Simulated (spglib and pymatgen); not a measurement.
Ca3Zn2(CuP2)2 in P-3m1

```cif
data_Ca3Cu2P4Zn2
_chemical_formula_sum 'Ca3 Zn2 Cu2 P4'
_space_group_name_H-M_alt 'P-3m1'
_space_group_IT_number 164
_space_group_name_Hall '-P 3 2"'
_cell_length_a 4.04216
_cell_length_b 4.04216
_cell_length_c 14.71145
_cell_angle_alpha 90.000
_cell_angle_beta 90.000
_cell_angle_gamma 120.000
loop_
_atom_site_label
_atom_site_type_symbol
_atom_site_symmetry_multiplicity
_atom_site_Wyckoff_symbol
_atom_site_fract_x
_atom_site_fract_y
_atom_site_fract_z
_atom_site_occupancy
Ca1 Ca 2 c 0.00000 0.00000 0.26799 1
Ca2 Ca 1 a 0.00000 0.00000 0.00000 1
Zn1 Zn 2 d 0.33333 0.66667 0.43815 1
Cu1 Cu 2 d 0.66667 0.33333 0.13542 1
P1 P 2 d 0.33333 0.66667 0.13406 1
P2 P 2 d 0.66667 0.33333 0.38938 1
```

Task: What layers does a cut along (110) meet, and what is the surface unit cell?

Result: Surface mesh 7.001 Å × 14.711 Å, angle 90.0°, area 103.00 Å². The stacking repeats (up to a lateral shift) every 2.021 Å. Layers (atoms within 0.1 Å grouped), per mesh:

| layer | height (Å) | atoms | gap to next (Å) |
|---|---|---|---|
| 1 | 0.00 | Ca3 Cu2 P4 Zn2 | 2.02 |

Coordinates from mp-569617 of the Materials Project (computed, not measured). Worked out with spglib and pymatgen to 0.01 Å.
